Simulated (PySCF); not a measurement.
Gas-phase reaction: 2 Al₂H₆ + 3 C₄H₈ (isobutene) → 4 Al(CH₃)₃

Computed with PySCF and rigid-rotor harmonic-oscillator thermochemistry at 1 bar. † marks an energy on the PBE0/def2-TZVP geometry and frequencies. MP2 and CCSD(T) freeze the core. All species are closed-shell singlets. Methyl groups turn as free rotors in Al(CH₃)₃. Al₂H₆: computed as isolated molecules; such fragments, hydroxides, amides, oligomers or adducts are transient or little studied in the gas. MP2 isn't extrapolated to the basis-set limit; its ΔH°(298 K) is -349.4 kJ in def2-SVP and -447.2 kJ in def2-TZVPP. CCSD(T) isn't extrapolated to the basis-set limit. The harmonic model lacks anharmonicity and excited electronic states, which grow with temperature; levels with a mode under 35 cm⁻¹ are left out. Internal rotation in C₄H₈ (isobutene) is treated as a harmonic vibration of one conformer, which makes the entropy rough.

```json
[
 {"level": "BLYP/def2-TZVP†", "ΔE electronic, kJ": "-429", "ΔH°(298 K), kJ": "-393", "ΔS°(298 K), J/K": "-28", "ΔG°(1600 K), kJ": "-327"},
 {"level": "CCSD(T)/def2-SVP†", "ΔE electronic, kJ": "-324", "ΔH°(298 K), kJ": "-287", "ΔS°(298 K), J/K": "-28", "ΔG°(1600 K), kJ": "-222"},
 {"level": "HF/def2-TZVP†", "ΔE electronic, kJ": "-366", "ΔH°(298 K), kJ": "-329", "ΔS°(298 K), J/K": "-28", "ΔG°(1600 K), kJ": "-264"},
 {"level": "M06-2X/def2-TZVP†", "ΔE electronic, kJ": "-519", "ΔH°(298 K), kJ": "-482", "ΔS°(298 K), J/K": "-28", "ΔG°(1600 K), kJ": "-416"},
 {"level": "MP2/def2-TZVPP†", "ΔE electronic, kJ": "-484", "ΔH°(298 K), kJ": "-447", "ΔS°(298 K), J/K": "-28", "ΔG°(1600 K), kJ": "-382"},
 {"level": "PBE/def2-TZVP†", "ΔE electronic, kJ": "-459", "ΔH°(298 K), kJ": "-422", "ΔS°(298 K), J/K": "-28", "ΔG°(1600 K), kJ": "-357"},
 {"level": "PBE0/def2-QZVP†", "ΔE electronic, kJ": "-483", "ΔH°(298 K), kJ": "-446", "ΔS°(298 K), J/K": "-28", "ΔG°(1600 K), kJ": "-380"},
 {"level": "PBE0/def2-SVP†", "ΔE electronic, kJ": "-435", "ΔH°(298 K), kJ": "-399", "ΔS°(298 K), J/K": "-28", "ΔG°(1600 K), kJ": "-333"},
 {"level": "r2SCAN/def2-TZVP†", "ΔE electronic, kJ": "-474", "ΔH°(298 K), kJ": "-438", "ΔS°(298 K), J/K": "-28", "ΔG°(1600 K), kJ": "-372"},
 {"level": "LDA/def2-TZVP†", "ΔE electronic, kJ": "-454", "ΔH°(298 K), kJ": "-418", "ΔS°(298 K), J/K": "-28", "ΔG°(1600 K), kJ": "-352"},
 {"level": "ωB97M-V/def2-TZVP†", "ΔE electronic, kJ": "-474", "ΔH°(298 K), kJ": "-437", "ΔS°(298 K), J/K": "-28", "ΔG°(1600 K), kJ": "-372"}
]
```
ΔH° is lowest at M06-2X/def2-TZVP† and highest at CCSD(T)/def2-SVP†. No reference value is set beside these.
